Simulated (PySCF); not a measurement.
Gas-phase reaction: 2 SnH₂Cl₂ + 2 HCl ⇌ 2 SnCl₃ + 3 H₂

Energies from PySCF (xtb for GFN2), thermal terms from the rigid-rotor harmonic-oscillator model, ideal gas at 1 bar. † marks an energy on the PBE0/def2-TZVP geometry and frequencies; other levels use their own. Open shells (unrestricted): SnCl₃ (multiplicity 2); the rest are closed-shell singlets. GFN2 has no spin-polarisation term. Sn: scalar-relativistic def2 core potential, no spin-orbit coupling. SnH₂Cl₂, SnCl₃: computed as isolated molecules; such fragments, hydroxides, amides, oligomers or adducts are transient or little studied in the gas. The harmonic model lacks anharmonicity and excited electronic states, which grow with temperature; levels with a mode under 35 cm⁻¹ are left out. Soft modes under 120 cm⁻¹ make the harmonic entropy rough for SnH₂Cl₂, SnCl₃.

```tsv
level	ΔE electronic, kJ	ΔH°(298 K), kJ	ΔS°(298 K), J/K	ΔG°(1200 K), kJ
GFN2-xTB	-166	-169	106	-305
HF/def2-TZVP†	13	3	91	-122
M06-2X/def2-TZVP†	-39	-50	91	-175
PBE/def2-TZVP†	-21	-31	91	-156
ωB97M-V/def2-TZVP†	24	14	91	-111
```
ΔH° is lowest at GFN2-xTB and highest at ωB97M-V/def2-TZVP†. No reference value is set beside these.
